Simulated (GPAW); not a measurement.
# 1 ML Cr on Ir(001), 2 substrate layers: a ladder in the plane-wave cutoff

Aim: see how far moments and order energies of 1 ML Cr on Ir(001), 2 substrate layers move with the plane-wave cutoff, and what each rung costs.

Calculated with GPAW 26.7.0; revPBE; plane waves with GPAW's PAW setups, scalar-relativistic.

**1. The starting structure**

The cell holds 3 atoms: 2 Ir and 1 Cr. Cell: a = 2.709 Å, b = 2.709 Å, c = 17.724 Å, α = 90.0°, β = 90.0°, γ = 90.0°. pseudomorphic film on the substrate's lattice, hard-sphere layer spacings, unrelaxed, 14 A of vacuum. Vacuum lies along c.

**2. Rung 1 (250 eV), start ferro +**

The ladder starts at a low cutoff and climbs, to see from where on the results stand still.

order1.py

```python
import json
import numpy as np
from ase import Atoms
from ase.parallel import paropen, parprint
from gpaw import GPAW

atoms = Atoms(['Ir', 'Ir', 'Cr'],
    cell=[[2.709068, 0.0, 0.0],
         [0.0, 2.709068, 0.0],
         [0.0, 0.0, 17.724258]],
    scaled_positions=[[0.0, 0.0, 0.394939],
         [0.5, 0.5, 0.503017],
         [0.0, 0.0, 0.605061]],
    pbc=True,
    magmoms=[0.0, 0.0, 2.5])
atoms.calc = GPAW(mode={'name': 'pw', 'ecut': 250},
    xc='revPBE',
    kpts={'size': (10, 10, 1), 'gamma': True},
    occupations={'name': 'fermi-dirac', 'width': 0.05},
    convergence={'density': 1e-05, 'energy': 1e-05},
    maxiter=200,
    symmetry={'tolerance': 1e-4},
    txt='order1.txt')
e = atoms.get_potential_energy(force_consistent=True)
res = {'free_energy': e, 'energy_sigma0': atoms.get_potential_energy(), 'fermi_energy': atoms.calc.get_fermi_level()}
res['moments'] = atoms.get_magnetic_moments().tolist()
res['total'] = atoms.get_magnetic_moment()
parprint('site moments (muB):', np.round(res['moments'], 3))
parprint(f"total moment: {res['total']:.3f} muB")
parprint(f'free energy: {e:.6f} eV')
atoms.calc.write('order1.gpw')
with paropen('results.json', 'w') as f:
    json.dump(res, f)
```

The run is started by

```bash
$ OMP_NUM_THREADS=1 mpirun -n 2 gpaw python order1.py > order1.log
```

Output:

```text
site moments (muB): [ 0.025 -0.045  3.102]
total moment: 3.822 muB
free energy: -23.240903 eV

--- order1.txt ---
Input parameters:
  mode=PW(ecut=250),
  convergence={'density': 1e-05, 'energy': 1e-05},
  kpts=MonkhorstPack(size=(10, 10, 1), gamma=True),
  maxiter=200,
  occupations=Occupations(name='fermi-dirac', width=0.05),
  symmetry=Symmetry(tolerance=0.0001),
  xc=XC(name='revPBE')

Diagonalizing LCAO Hamiltonian
Converting LCAO to pw mode
   .------.
  /|      |
 * |      |
 | |      |
 | |      |
 | |      |
 | |      |
 | |      |
 | |      |
 | |      |
 | |      |
 Cr|      |
 | |  Ir  |
 | |      |
 | |      |
 Ir|      |
 | |      |
 | |      |
 | |      |
 | |      |
 | |      |
 | |      |
 | .------.
 |/      /
 *------*

Atoms  # Å, Bohr magnetons
|   | symbol |        x |        y |         z |    initial magnetic moments |
|---|--------|----------|----------|-----------|-----------------------------|
| 0 |     Ir | 0.000000 | 0.000000 |  7.000001 | ( 0.0000,  0.0000,  0.0000) |
| 1 |     Ir | 1.354534 | 1.354534 |  8.915603 | ( 0.0000,  0.0000,  0.0000) |
| 2 |     Cr | 0.000000 | 0.000000 | 10.724257 | ( 0.0000,  0.0000,  2.5000) |

Unit cell  # Å
| periodic |        x |        y |         z |   lengths |    angles |
|----------|----------|----------|-----------|-----------|-----------|
|      yes | 2.709068 | 0.000000 |  0.000000 |  2.709068 | 90.000000 |
|      yes | 0.000000 | 2.709068 |  0.000000 |  2.709068 | 90.000000 |
|      yes | 0.000000 | 0.000000 | 17.724258 | 17.724258 | 90.000000 |

Number of symmetries: 8

BZ-sampling:
  Number of BZ points: 100
  Number of IBZ points: 21

  Monkhorst-Pack size: [10, 10, 1]
  Monkhorst-Pack shift: [0.05, 0.05, 0.0]

Plane wave coefficients: 1189
Cutoff: 250.0 eV

Spin-components: 2 (collinear spins)
Bands:           28
Projectors:      18
Spin-degeneracy: 1
Datatype:        complex128

Parallelization:
  kpt:    2
  domain: 1
  band:   1

Density:
  Valence electrons: 36.0
  Components: 2
  Grid points: [10 10 70]
  Charge: 0.0  # |e|

Potential:
  Grid points: [10 10 70]

[... setups left out ...]
Reference energy: -997575.776446  # eV

eigensolver:
  PPCG
  Converge bands: occupied
  niter=2

density mixing:
  MSR1-Mixer
  Pratt-step length: 0.05
  Maximum mixing coefficient: 0.75
  Old densities: 10
  SVD Regularization: 0.005
  Good broyden scale: 1.0
  Trust region scale: 1.0
  Backstep threshold: 4.0
  History deletion threshold: 6.0
  Fourier metric: weight=20.0, sigma=0.015

occupation numbers:
  Fermi-Dirac:
    width: 0.0500  # eV

poisson solver:
  ecut: 2000.0  # eV

xc functional:
  name: revPBE with 2 nearest neighbor stencil

convergence criteria:
- Maximum integral of absolute [dens]ity change: 1e-05 electrons / valence electron
- Maximum [total energy] change in last 3 cyles: 1e-05 eV / valence electron
- Maximum integral of absolute [eigenst]ate change: 4e-08 eV^2 / valence electron
maximum number of iterations: 200

SCF iterations
|iter     |      energy | eigst |  dens |  magmom |
|---------|-------------|-------|-------|---------|
|iter:   1|       0s |  -29.567358 | +0.02 |       |  +2.4835|
|iter:   2|       2s |  -42.685697 | -0.33 | -0.60 |  +2.4299|
|iter:   3|       4s |  -25.022665 | -1.04 | -0.51 |  +2.4177|
|iter:   4|       6s |  -23.573249 | -1.92 | -0.90 |  +2.4215|
|iter:   5|       8s |  -24.174136 | -2.10 | -1.07 |  +2.4088|
|iter:   6|      10s |  -23.351622 | -1.58 | -0.98 |  +2.3944|
|iter:   7|      12s |  -23.014661 | -2.23 | -1.10 |  +2.4024|
|iter:   8|      14s |  -23.045614 | -2.19 | -1.34 |  +2.4383|
|iter:   9|      16s |  -23.196653 | -2.18 | -1.39 |  +2.4178|
|iter:  10|      18s |  -23.186623 | -2.18 | -1.26 |  +2.4504|
[... 11 iterations left out ...]
|iter:  22|      40s |  -23.224214 | -4.26 | -2.76 |  +3.7848|
|iter:  23|      42s |  -23.223507 | -4.84 | -2.65 |  +3.7674|
|iter:  24|      44s |  -23.226869 | -4.17 | -2.86 |  +3.8099|
|iter:  25|      46s |  -23.223723 | -4.26 | -2.26 |  +3.8055|
|iter:  26|      48s |  -23.223731 | -5.94 | -3.27 |  +3.8189|
|iter:  27|      50s |  -23.223728c| -6.87 | -3.95 |  +3.8184|
|iter:  28|      52s |  -23.223737c| -7.26 | -4.06 |  +3.8219|
|iter:  29|      53s |  -23.223735c| -7.80c| -4.46 |  +3.8219|
|iter:  30|      54s |  -23.223737c| -7.86c| -4.69 |  +3.8219|
|iter:  31|      55s |  -23.223736c| -8.20c| -5.18c|  +3.8219|

Converged in 31 steps
Energy contributions relative to reference atoms: (reference = -997575.776446)

Energy contributions:
  Kinetic:           5.106551
  Coulomb:          -8.477894
  Zero:              1.179941
  External:          0.000000
  Xc:              -21.015168
  Entropy:          -0.034333
  Spinorbit:         0.000000
  ----------------------------
  Free energy:     -23.240903
  Extrapolated:    -23.223736

dipole moment: (-16.312425, -16.312425, 0.119502)  # |e|*Ang

Total magnetic moment: (0.000000, 0.000000, 3.821904)

Local magnetic moments
|        x |        y |         z |
|----------|----------|-----------|
| 0.000000 | 0.000000 |  0.024756 |  # Ir   0
| 0.000000 | 0.000000 | -0.044600 |  # Ir   1
| 0.000000 | 0.000000 |  3.102441 |  # Cr   2

Fermi level: 1.253
Eigenvalues  # (at kpt = [0.000, 0.000, 0.000])
| band index |      eig [eV] | occ [0-1] |      eig [eV] | occ [0-1] |
|------------|---------------|-----------|---------------|-----------|
|          0 |       -48.530 |     1.000 |       -48.512 |     1.000 |
|        ... |               |           |               |           |
|         11 |        -1.612 |     1.000 |        -1.273 |     1.000 |
|         12 |        -1.394 |     1.000 |        -1.273 |     1.000 |
|         13 |        -1.394 |     1.000 |        -0.603 |     1.000 |
|         14 |        -0.920 |     1.000 |         0.876 |     0.999 |
|         15 |        -0.155 |     1.000 |         1.145 |     0.897 |
|         16 |         0.418 |     1.000 |         1.224 |     0.638 |
|         17 |         0.480 |     1.000 |         1.437 |     0.024 |
|         18 |         0.480 |     1.000 |         1.437 |     0.024 |
|         19 |         0.625 |     1.000 |         2.190 |     0.000 |
|         20 |         1.364 |     0.097 |         2.317 |     0.000 |
|         21 |         2.136 |     0.000 |         3.374 |     0.000 |
|         22 |         2.136 |     0.000 |         3.980 |     0.000 |
|         23 |         2.211 |     0.000 |         3.980 |     0.000 |
|         24 |         2.594 |     0.000 |         4.372 |     0.000 |
|         25 |         5.086 |     0.000 |         5.504 |     0.000 |
|        ... |               |           |               |           |
|         27 |         7.147 |     0.000 |         7.434 |     0.000 |

No gap
No difference between direct/indirect transitions
```

The job ended after 61 s (2 MPI ranks of Arm Neoverse N1, shared host; peak memory 0.35 GiB).

Spin moment in the augmentation sphere by atom:

```tsv
atom	spin moment in the augmentation sphere (μB)
Ir1	0.02
Ir2	-0.04
Cr3	3.10
```

Read from the output:

- magnetization: 3.822 μB
- final state: ferromagnetic

After 31 cycles the largest moment stands at 3.10 μB.

**3. Rung 1 (250 eV), start antiferro q=(0,1/2,0) +-**

The second start gives the energy difference between the two end states, the quantity that is followed up the ladder. Its q is in fractions of the reciprocal vectors of the first run's cell.

order2.py

```python
import json
import numpy as np
from ase import Atoms
from ase.parallel import paropen, parprint
from gpaw import GPAW

atoms = Atoms(['Ir', 'Ir', 'Ir', 'Ir', 'Cr', 'Cr'],
    cell=[[2.709068, 0.0, 0.0],
         [0.0, 5.418136, 0.0],
         [0.0, 0.0, 17.724258]],
    scaled_positions=[[0.0, 0.0, 0.394939],
         [0.0, 0.5, 0.394939],
         [0.5, 0.25, 0.503017],
         [0.5, 0.75, 0.503017],
         [0.0, 0.0, 0.605061],
         [0.0, 0.5, 0.605061]],
    pbc=True,
    magmoms=[0.0, 0.0, 0.0, 0.0, 2.5, -2.5])
atoms.calc = GPAW(mode={'name': 'pw', 'ecut': 250},
    xc='revPBE',
    kpts={'size': (10, 5, 1), 'gamma': True},
    occupations={'name': 'fermi-dirac', 'width': 0.05},
    convergence={'density': 1e-05, 'energy': 1e-05},
    maxiter=200,
    symmetry={'tolerance': 1e-4},
    txt='order2.txt')
e = atoms.get_potential_energy(force_consistent=True)
res = {'free_energy': e, 'energy_sigma0': atoms.get_potential_energy(), 'fermi_energy': atoms.calc.get_fermi_level()}
res['moments'] = atoms.get_magnetic_moments().tolist()
res['total'] = atoms.get_magnetic_moment()
parprint('site moments (muB):', np.round(res['moments'], 3))
parprint(f"total moment: {res['total']:.3f} muB")
parprint(f'free energy: {e:.6f} eV')
atoms.calc.write('order2.gpw')
with paropen('results.json', 'w') as f:
    json.dump(res, f)
```

The run is started by

```bash
$ OMP_NUM_THREADS=1 mpirun -n 2 gpaw python order2.py > order2.log
```

Output:

```text
site moments (muB): [ 0.288 -0.288  0.     0.     2.937 -2.937]
total moment: 0.000 muB
free energy: -46.815293 eV

--- order2.txt ---
Input parameters:
  mode=PW(ecut=250),
  convergence={'density': 1e-05, 'energy': 1e-05},
  kpts=MonkhorstPack(size=(10, 5, 1), gamma=True),
  maxiter=200,
  occupations=Occupations(name='fermi-dirac', width=0.05),
  symmetry=Symmetry(tolerance=0.0001),
  xc=XC(name='revPBE')

Diagonalizing LCAO Hamiltonian
Converting LCAO to pw mode
    .------.
   /|      |
  / |      |
 *  |      |
 |  |      |
 |  |      |
 |  |      |
 |  |      |
 |  |      |
[...]
| Cr      |
[...]
Cr |  Ir  |
 |  |Ir    |
[...]
| Ir      |
 Ir |      |
[...]
|  |      |
 |  |      |
 |  |      |
 |  |      |
 |  .------.
 | /      /
 |/      /
 *------*

Atoms  # Å, Bohr magnetons
|   | symbol |        x |        y |         z |    initial magnetic moments |
|---|--------|----------|----------|-----------|-----------------------------|
| 0 |     Ir | 0.000000 | 0.000000 |  7.000001 | ( 0.0000,  0.0000,  0.0000) |
| 1 |     Ir | 0.000000 | 2.709068 |  7.000001 | ( 0.0000,  0.0000,  0.0000) |
| 2 |     Ir | 1.354534 | 1.354534 |  8.915603 | ( 0.0000,  0.0000,  0.0000) |
| 3 |     Ir | 1.354534 | 4.063602 |  8.915603 | ( 0.0000,  0.0000,  0.0000) |
| 4 |     Cr | 0.000000 | 0.000000 | 10.724257 | ( 0.0000,  0.0000,  2.5000) |
| 5 |     Cr | 0.000000 | 2.709068 | 10.724257 | ( 0.0000,  0.0000, -2.5000) |

Number of symmetries: 4

BZ-sampling:
  Number of BZ points: 50
  Number of IBZ points: 18

[...]
Converged in 30 steps
Energy contributions relative to reference atoms: (reference = -1995151.552891)

Energy contributions:
  Kinetic:           1.980550
  Coulomb:         -10.664150
  Zero:              2.378693
  External:          0.000000
  Xc:              -40.453711
  Entropy:          -0.056675
  Spinorbit:         0.000000
  ----------------------------
  Free energy:     -46.815293
  Extrapolated:    -46.786955

dipole moment: (-32.663104, -32.663072, 0.180209)  # |e|*Ang

Total magnetic moment: (0.000000, 0.000000, 0.000000)

Local magnetic moments
|        x |        y |         z |
|----------|----------|-----------|
| 0.000000 | 0.000000 |  0.288472 |  # Ir   0
| 0.000000 | 0.000000 | -0.288472 |  # Ir   1
| 0.000000 | 0.000000 |  0.000000 |  # Ir   2
| 0.000000 | 0.000000 |  0.000000 |  # Ir   3
| 0.000000 | 0.000000 |  2.936984 |  # Cr   4
| 0.000000 | 0.000000 | -2.936984 |  # Cr   5

Fermi level: 0.955
Eigenvalues  # (at kpt = [0.000, 0.000, 0.000])
| band index |      eig [eV] | occ [0-1] |      eig [eV] | occ [0-1] |
|------------|---------------|-----------|---------------|-----------|
|          0 |       -48.864 |     1.000 |       -48.864 |     1.000 |
|        ... |               |           |               |           |
|         27 |        -1.159 |     1.000 |        -1.159 |     1.000 |
|         28 |        -0.857 |     1.000 |        -0.857 |     1.000 |
|         29 |        -0.113 |     1.000 |        -0.113 |     1.000 |
|         30 |        -0.001 |     1.000 |        -0.001 |     1.000 |
[...]
|         40 |         1.891 |     0.000 |         1.891 |     0.000 |
|         41 |         1.998 |     0.000 |         1.998 |     0.000 |
|         42 |         2.280 |     0.000 |         2.280 |     0.000 |
|        ... |               |           |               |           |
|         47 |         3.979 |     0.000 |         3.979 |     0.000 |

No gap
No difference between direct/indirect transitions
```

Elapsed: 2.6 min, on 2 MPI ranks; peak memory 0.45 GiB; 5.2 min of CPU time.

Spin moment in the augmentation sphere by atom:

```tsv
atom	spin moment in the augmentation sphere (μB)
Ir1	0.29
Ir2	-0.29
Ir3	0.00
Ir4	0.00
Cr5	2.94
Cr6	-2.94
```

Numbers from this step:

* magnetization: 0 μB
* final state: antiferromagnetic

This start lies -166.7 meV a seeded atom from the first; its largest moment is 2.94 μB.

**4. Rung 2 (325 eV), start ferro +**

order1.py is the script of step 2 with these lines changed:

```diff
@@ -15,3 +15,3 @@
     magmoms=[0.0, 0.0, 2.5])
-atoms.calc = GPAW(mode={'name': 'pw', 'ecut': 250},
+atoms.calc = GPAW(mode={'name': 'pw', 'ecut': 325},
     xc='revPBE',
```

The run is started by

```bash
$ OMP_NUM_THREADS=1 mpirun -n 2 gpaw python order1.py > order1.log
```

Output:

```text
site moments (muB): [ 0.022 -0.045  3.12 ]
total moment: 3.832 muB
free energy: -23.836272 eV

--- order1.txt ---
Input parameters:
  mode=PW(ecut=325),
  convergence={'density': 1e-05, 'energy': 1e-05},
  kpts=MonkhorstPack(size=(10, 10, 1), gamma=True),
  maxiter=200,
  occupations=Occupations(name='fermi-dirac', width=0.05),
  symmetry=Symmetry(tolerance=0.0001),
  xc=XC(name='revPBE')

[...]
|         14 |        -0.917 |     1.000 |         0.866 |     0.999 |
[...]
|         23 |         2.177 |     0.000 |         3.978 |     0.000 |
|         24 |         2.612 |     0.000 |         4.374 |     0.000 |
|         25 |         5.058 |     0.000 |         5.441 |     0.000 |
|        ... |               |           |               |           |
|         27 |         7.109 |     0.000 |         7.382 |     0.000 |

No gap
No difference between direct/indirect transitions

[key lines of the parts left out:]
Free energy:     -23.836272
Converged in 31 steps
dipole moment: (-16.306065, -16.306065, 0.118892)  # |e|*Ang
Fermi level: 1.246
```

The job ended after 82 s (2 MPI ranks; peak memory 0.39 GiB).

Read from the output:

```
magnetization  : 3.832 μB
final state    : ferromagnetic
largest moment : 3.120 μB
```

The largest moment moves by +0.02 μB from rung 1, at 1.3 times its CPU time.

**5. Rung 2 (325 eV), start antiferro q=(0,1/2,0) +-**

order2.py is the script of step 3 with these lines changed:

```diff
@@ -18,3 +18,3 @@
     magmoms=[0.0, 0.0, 0.0, 0.0, 2.5, -2.5])
-atoms.calc = GPAW(mode={'name': 'pw', 'ecut': 250},
+atoms.calc = GPAW(mode={'name': 'pw', 'ecut': 325},
     xc='revPBE',
```

The run is started by

```bash
$ OMP_NUM_THREADS=1 mpirun -n 2 gpaw python order2.py > order2.log
```

Output:

```text
site moments (muB): [ 0.297 -0.297  0.     0.     2.954 -2.954]
total moment: 0.000 muB
free energy: -48.000460 eV

--- order2.txt ---
Input parameters:
  mode=PW(ecut=325),
  convergence={'density': 1e-05, 'energy': 1e-05},
  kpts=MonkhorstPack(size=(10, 5, 1), gamma=True),
  maxiter=200,
  occupations=Occupations(name='fermi-dirac', width=0.05),
  symmetry=Symmetry(tolerance=0.0001),
  xc=XC(name='revPBE')

[...]
|         30 |        -0.003 |     1.000 |        -0.003 |     1.000 |
[...]
|         40 |         1.871 |     0.000 |         1.871 |     0.000 |
|         41 |         1.968 |     0.000 |         1.968 |     0.000 |
|         42 |         2.279 |     0.000 |         2.279 |     0.000 |
|        ... |               |           |               |           |
|         47 |         3.984 |     0.000 |         3.984 |     0.000 |

No gap
No difference between direct/indirect transitions

[key lines of the parts left out:]
Free energy:     -48.000460
Converged in 29 steps
dipole moment: (-32.650005, -32.649973, 0.179409)  # |e|*Ang
Fermi level: 0.949
```

Run time: 4 min. Hardware: 2 MPI ranks; peak memory 0.54 GiB; 8 min of CPU time.

Numbers from this step:

```yaml
magnetization: 0 μB
final_state: antiferromagnetic
largest_moment: 2.954 μB
```

This start lies -164.0 meV a seeded atom from the first, a change of +2.8 meV since rung 1; its largest moment is 2.95 μB.

**6. Rung 3 (400 eV), start ferro +**

order1.py is the script of step 4 with these lines changed:

```diff
@@ -15,3 +15,3 @@
     magmoms=[0.0, 0.0, 2.5])
-atoms.calc = GPAW(mode={'name': 'pw', 'ecut': 325},
+atoms.calc = GPAW(mode={'name': 'pw', 'ecut': 400},
     xc='revPBE',
```

The run is started by

```bash
$ OMP_NUM_THREADS=1 mpirun -n 2 gpaw python order1.py > order1.log
```

Output:

```text
site moments (muB): [ 0.02  -0.047  3.129]
total moment: 3.834 muB
free energy: -24.131068 eV

--- order1.txt ---
Input parameters:
  mode=PW(ecut=400),
  convergence={'density': 1e-05, 'energy': 1e-05},
  kpts=MonkhorstPack(size=(10, 10, 1), gamma=True),
  maxiter=200,
  occupations=Occupations(name='fermi-dirac', width=0.05),
  symmetry=Symmetry(tolerance=0.0001),
  xc=XC(name='revPBE')

[...]
|         14 |        -0.920 |     1.000 |         0.864 |     1.000 |
[...]
|         23 |         2.180 |     0.000 |         3.983 |     0.000 |
|         24 |         2.613 |     0.000 |         4.382 |     0.000 |
|         25 |         5.066 |     0.000 |         5.498 |     0.000 |
|        ... |               |           |               |           |
|         27 |         7.139 |     0.000 |         7.426 |     0.000 |

No gap
No difference between direct/indirect transitions

[key lines of the parts left out:]
Free energy:     -24.131068
Converged in 32 steps
dipole moment: (-16.297899, -16.297899, 0.119128)  # |e|*Ang
Fermi level: 1.244
```

The job ended after 1.9 min (2 MPI ranks; peak memory 0.44 GiB; 3.8 min of CPU time).

Numbers from this step:

```yaml
magnetization: 3.834 μB
final_state: ferromagnetic
largest_moment: 3.129 μB
```

The largest moment moves by +0.01 μB from rung 2, at 1.4 times its CPU time.

**7. Rung 3 (400 eV), start antiferro q=(0,1/2,0) +-**

order2.py is the script of step 5 with these lines changed:

```diff
@@ -18,3 +18,3 @@
     magmoms=[0.0, 0.0, 0.0, 0.0, 2.5, -2.5])
-atoms.calc = GPAW(mode={'name': 'pw', 'ecut': 325},
+atoms.calc = GPAW(mode={'name': 'pw', 'ecut': 400},
     xc='revPBE',
```

The run is started by

```bash
$ OMP_NUM_THREADS=1 mpirun -n 2 gpaw python order2.py > order2.log
```

Output:

```text
site moments (muB): [ 0.298 -0.298  0.     0.     2.964 -2.964]
total moment: 0.000 muB
free energy: -48.590907 eV

--- order2.txt ---
Input parameters:
  mode=PW(ecut=400),
  convergence={'density': 1e-05, 'energy': 1e-05},
  kpts=MonkhorstPack(size=(10, 5, 1), gamma=True),
  maxiter=200,
  occupations=Occupations(name='fermi-dirac', width=0.05),
  symmetry=Symmetry(tolerance=0.0001),
  xc=XC(name='revPBE')

[...]
|         30 |        -0.007 |     1.000 |        -0.007 |     1.000 |
[...]
|         40 |         1.870 |     0.000 |         1.870 |     0.000 |
|         41 |         1.971 |     0.000 |         1.971 |     0.000 |
|         42 |         2.281 |     0.000 |         2.281 |     0.000 |
|        ... |               |           |               |           |
|         47 |         3.989 |     0.000 |         3.989 |     0.000 |

No gap
No difference between direct/indirect transitions

[key lines of the parts left out:]
Free energy:     -48.590907
Converged in 31 steps
dipole moment: (-32.633342, -32.633315, 0.180195)  # |e|*Ang
Fermi level: 0.949
```

The job ended after 5.2 min (2 MPI ranks; peak memory 0.63 GiB; 10 min of CPU time).

Numbers from this step:

```yaml
magnetization: 0 μB
final_state: antiferromagnetic
largest_moment: 2.964 μB
```

This start lies -164.4 meV a seeded atom from the first, a change of -0.4 meV since rung 2; its largest moment is 2.96 μB.

[end of part 1 of 2]

[Logs and program files are shortened in this print: banners, set-up blocks, solver, clock and traceback lines can be left out without a mark of their own.]

[Logs are printed without paths, hosts, clocks, repeated set-up lines and the standing remarks that a program may print on its own settings, such as how far it seeks lower states.]

[Hosts, paths, dates, database ids (printed as entryN), source tags and the programs' standing remarks are cut or masked in the printed files.]

[Where a cell is said to come from a database of computed structures, the database is the Materials Project.]
